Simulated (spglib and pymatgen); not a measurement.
# La$_{3}$(GeRh)$_{4}$ in Immm

Space group Immm (No. 71); a = 4.191 Å, b = 4.249 Å, c = 25.341 Å, α = β = γ = 90.00°

```
atom  site  symmetry       x       y       z
----  ----  --------  ------  ------  ------
La      4i       mm2  0.0000  0.0000  0.3559
La      2b       mmm  0.5000  0.0000  0.0000
Ge      4j       mm2  0.0000  0.5000  0.0495
Ge      4i       mm2  0.0000  0.0000  0.1991
Rh      4i       mm2  0.0000  0.0000  0.1009
Rh      4j       mm2  0.0000  0.5000  0.2501
```

How many optical modes are there at Γ, of which symmetry, and which show in IR and Raman spectra?

Point group mmm, 11 atoms in the primitive cell, 33 modes. Γ = 5Ag + 5B2g + 5B3g + 6B1u + 6B2u + 6B3u. Acoustic: B1u + B2u + B3u. IR active: 5B1u + 5B2u + 5B3u. Raman active: 5Ag + 5B2g + 5B3g. Silent: none. (Labels as in phonopy's character tables, standard setting.)

Structure: Materials Project mp-15009, relaxed with DFT. Worked out with spglib and pymatgen to 0.01 Å.
